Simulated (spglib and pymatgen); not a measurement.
Space group Cmcm (No. 63); a = 11.201 Å, b = 7.193 Å, c = 11.727 Å, α = 90.00°, β = 90.00°, γ = 90.00°

```tsv
atom	site	symmetry	x	y	z
Ba	8e	2..	0.2048	0.0000	0.0000
Mg	4c	m2m	0.0000	0.0190	0.2500
Ge	8g	..m	0.3145	0.2071	0.2500
Ge	8f	m..	0.0000	0.3334	0.0772
Ir	8g	..m	0.1274	0.3695	0.2500
Ir	8f	m..	0.0000	0.6782	0.1299
```

### Question
Expand the sites to the full conventional cell.

### Answer
44 atoms, in fractional coordinates:

```tsv
atom	x	y	z
Ba	0.2048	0.0000	0.0000
Ba	0.2048	0.0000	0.5000
Ba	0.2952	0.5000	0.0000
Ba	0.2952	0.5000	0.5000
Ba	0.7048	0.5000	0.0000
Ba	0.7048	0.5000	0.5000
Ba	0.7952	0.0000	0.0000
Ba	0.7952	0.0000	0.5000
Mg	0.0000	0.0190	0.2500
Mg	0.0000	0.9810	0.7500
Mg	0.5000	0.4810	0.7500
Mg	0.5000	0.5190	0.2500
Ge	0.1855	0.2929	0.7500
Ge	0.1855	0.7071	0.2500
Ge	0.3145	0.2071	0.2500
Ge	0.3145	0.7929	0.7500
Ge	0.6855	0.2071	0.2500
Ge	0.6855	0.7929	0.7500
Ge	0.8145	0.2929	0.7500
Ge	0.8145	0.7071	0.2500
Ge	0.0000	0.3333	0.0772
Ge	0.0000	0.3333	0.4228
Ge	0.0000	0.6667	0.5772
Ge	0.0000	0.6667	0.9228
Ge	0.5000	0.1667	0.5772
Ge	0.5000	0.1667	0.9228
Ge	0.5000	0.8333	0.0772
Ge	0.5000	0.8333	0.4228
Ir	0.1274	0.3695	0.2500
Ir	0.1274	0.6305	0.7500
Ir	0.3726	0.1305	0.7500
Ir	0.3726	0.8695	0.2500
Ir	0.6274	0.1305	0.7500
Ir	0.6274	0.8695	0.2500
Ir	0.8726	0.3695	0.2500
Ir	0.8726	0.6305	0.7500
Ir	0.0000	0.3218	0.6299
Ir	0.0000	0.3218	0.8701
Ir	0.0000	0.6782	0.1299
Ir	0.0000	0.6782	0.3701
Ir	0.5000	0.1782	0.1299
Ir	0.5000	0.1782	0.3701
Ir	0.5000	0.8218	0.6299
Ir	0.5000	0.8218	0.8701
```

Coordinates from mp-1190166 of the Materials Project (computed, not measured). Analysis: spglib and pymatgen, 0.01 Å.
